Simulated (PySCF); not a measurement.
Gas-phase reaction: 2 MgF2 ⇌ 2 MgF + F2

Method: PySCF energies plus ideal-gas RRHO corrections (1 bar). The comparison is the NASA 1993 polynomial table, which mixes measured and estimated data. † marks an energy on the PBE0/def2-TZVP geometry and frequencies; other levels use their own. MP2 freezes the core. 6-31G* has spherical d functions here. Open shells (unrestricted): MgF (multiplicity 2); the rest are closed-shell singlets. B3LYP is the form with VWN-RPA correlation. For Mg the outer core is correlated in a valence basis, which is rough. MP2 isn't extrapolated to the basis-set limit. The table's entry may be an old estimate for MgF2, MgF (not checked at source).

```csv
level,"ΔH°(298 K), kJ"
table,979.9
B3LYP/def2-TZVP†,975.2
HF/6-31G*,943.7
HF/def2-TZVP†,941.7
M06-2X/def2-TZVP†,990.2
MP2/def2-TZVPP†,1019.4
PBE/def2-SVP,947.2
PBE/def2-TZVP†,?
PBE0/def2-QZVP†,972.0
PBE0/def2-TZVP,?
r2SCAN/def2-TZVP†,?
ωB97X-V/def2-TZVP†,?
```

**Question.** Fill in the missing entries.

**Answer.** 
- PBE/def2-TZVP†, ΔH°(298 K), kJ: 934.8
- PBE0/def2-TZVP, ΔH°(298 K), kJ: 959.7
- r2SCAN/def2-TZVP†, ΔH°(298 K), kJ: 970.2
- ωB97X-V/def2-TZVP†, ΔH°(298 K), kJ: 993.7
